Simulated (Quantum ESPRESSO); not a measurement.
How field gradients follow strain in Tl$_{2}$TeCl$_{6}$ (Fm-3m)

```yaml
crystal:
  lattice:
    - [0.00000, 5.06673, 5.06673]
    - [5.06673, 0.00000, 5.06673]
    - [5.06673, 5.06673, 0.00000]
  atoms:
    - { symbol: Tl, position: [0.25000, 0.25000, 0.25000] }
    - { symbol: Tl, position: [0.75000, 0.75000, 0.75000] }
    - { symbol: Te, position: [0.00000, 0.00000, 0.00000] }
    - { symbol: Cl, position: [0.74910, 0.25090, 0.74910] }
    - { symbol: Cl, position: [0.25090, 0.74910, 0.25090] }
    - { symbol: Cl, position: [0.74910, 0.25090, 0.25090] }
    - { symbol: Cl, position: [0.25090, 0.74910, 0.74910] }
    - { symbol: Cl, position: [0.74910, 0.74910, 0.25090] }
    - { symbol: Cl, position: [0.25090, 0.25090, 0.74910] }
```
Geometry: a computed entry of the Materials Project; it was not checked against measured cells. It is Tl2TeCl6 in Fm-3m; whether this form has been observed was not checked. Stability against distortions was not tested. Forces on the atoms reach 0.17 eV/Å at this level.

Isotropic strain: all lattice vectors are scaled together, so the volume changes by about three times as much; fractional positions kept.

Method: field gradients by PBE PAW (JTH datasets; density from pw.x of a modified build of Quantum ESPRESSO, gradients reconstructed from it by a script), 25 Ha, k-mesh 4×4×4 through Γ. Values are those of the named site's first atom. Cores are frozen. Against all-electron runs on small test molecules, this scheme's |Vzz| missed by −3 to −9 % on Cl. Tl, Te had no test against all-electron runs. Spin–orbit coupling is left out, a limit on Tl, Te. The structure is static (0 K, no zero-point motion).

Unchanged cell: Vzz Cl (a.u.) = 1.510.

Q: How do these values move along the path (lattice scale factor: 0.98, 1.02)?

A: 
| lattice scale factor | Vzz Cl (a.u.) |
|---|---|
| 0.98 | 1.403 |
| 1 | 1.510 |
| 1.02 | 1.615 |
